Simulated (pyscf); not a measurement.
Single points on ωB97X-D3(BJ)/def2-SVP structures (PySCF, gas phase).

**Question.** H₃Si–O–SnH₃ (SMILES [SiH3][O][SnH3]) + H₃C–OH (SMILES CO) → HO–SiH₃ (SMILES O[SiH3]) + H₃C–O–SnH₃ (SMILES C[O][SnH3])
Surface: singlet. Broken: O–Sn, H–O. Formed: H–O, O–Sn. Give ΔE‡ and ΔE from ωB97M-D3(BJ)/def2-TZVP, relative to the separated reactants.

**Answer.** ΔE‡ = 37.4 kJ/mol, ΔE = +20.8 kJ/mol. Zero-point energy shifts the barrier by -4.3 kJ/mol. It is a four-centre exchange, with an imaginary mode of 705i cm⁻¹. On the reactant side the descent ends in a bound adduct (not fully relaxed), 35.5 kJ/mol under the separated species and 69.1 kJ/mol under the saddle at ωB97X-D3(BJ)/def2-TZVP. On the product side the descent ends in a bound adduct, 39.5 kJ/mol under the separated species and 49.1 kJ/mol under the saddle at ωB97X-D3(BJ)/def2-TZVP. H₃C–O–SnH₃ lies 83.2 kJ/mol over its isomer H₃C–SnH₂–OH (electronic energy, ωB97M-D3(BJ)/def2-TZVP). One saddle was located; it need not be the lowest between these sides. Elements past Kr carry the def2 core potentials, without spin-orbit coupling.
